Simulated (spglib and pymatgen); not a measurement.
## K$_{5}$Br$_{4}$Cl in I4/m

```cif
data_Br8Cl2K10
_chemical_formula_sum 'K10 Br8 Cl2'
_space_group_name_H-M_alt 'I4/m'
_space_group_IT_number 87
_space_group_name_Hall '-I 4'
_cell_length_a 10.35196
_cell_length_b 10.35196
_cell_length_c 6.56920
_cell_angle_alpha 90.000
_cell_angle_beta 90.000
_cell_angle_gamma 90.000
loop_
_atom_site_label
_atom_site_type_symbol
_atom_site_symmetry_multiplicity
_atom_site_Wyckoff_symbol
_atom_site_fract_x
_atom_site_fract_y
_atom_site_fract_z
_atom_site_occupancy
K1 K 8 h 0.20748 0.40278 0.00000 1
K2 K 2 a 0.00000 0.00000 0.00000 1
Br1 Br 8 h 0.29990 0.09894 0.00000 1
Cl1 Cl 2 b 0.00000 0.00000 0.50000 1
```

Problem. Which tensor components does the point group allow?

Solution. 
| Property | Result |
|---|---|
| Point group | 4/m |
| Centre of inversion | yes |
| Chiral (Sohncke) group | no |
| Spontaneous polarisation | forbidden |
| Dielectric tensor | 2 independent; non-zero ε11, ε22, ε33 |
| Piezoelectric tensor | all zero |
| Elastic tensor | 7 independent; non-zero C11, C12, C13, C16, C22, C23, C26, C33, C44, C55, C66 |

(Cartesian frame: a along x, b in the xy plane; Voigt indices.)

Structure: Materials Project mp-1223780, relaxed with DFT. (spglib and pymatgen; tolerance 0.01 Å.)
